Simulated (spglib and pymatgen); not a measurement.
```cif
data_C15Ti12W3
_chemical_formula_sum 'Ti12 W3 C15'
_space_group_name_H-M_alt 'R-3m :H'
_space_group_IT_number 166
_space_group_name_Hall '-R 3 2"'
_cell_length_a 3.06622
_cell_length_b 3.06622
_cell_length_c 37.74721
_cell_angle_alpha 90.000
_cell_angle_beta 90.000
_cell_angle_gamma 120.000
loop_
_atom_site_label
_atom_site_type_symbol
_atom_site_symmetry_multiplicity
_atom_site_Wyckoff_symbol
_atom_site_fract_x
_atom_site_fract_y
_atom_site_fract_z
_atom_site_occupancy
Ti1 Ti 6 c 0.00000 0.00000 0.09933 1
Ti2 Ti 6 c 0.00000 0.00000 0.30026 1
W1 W 3 b 0.00000 0.00000 0.50000 1
C1 C 6 c 0.00000 0.00000 0.40003 1
C2 C 3 a 0.00000 0.00000 0.00000 1
C3 C 6 c 0.00000 0.00000 0.20014 1
```

Problem. Do the factor-group analysis of the Γ-point phonons.

Solution. Point group -3m, 10 atoms in the primitive cell, 30 modes. Γ = 4A1g + 4Eg + 6A2u + 6Eu. Acoustic: A2u + Eu. IR active: 5A2u + 5Eu. Raman active: 4A1g + 4Eg. Silent: none. (Labels as in phonopy's character tables, standard setting.)

The structure is the DFT-relaxed one (GGA, GGA+U or r2SCAN) of Materials Project entry mp-1217128. (spglib and pymatgen; tolerance 0.01 Å.)
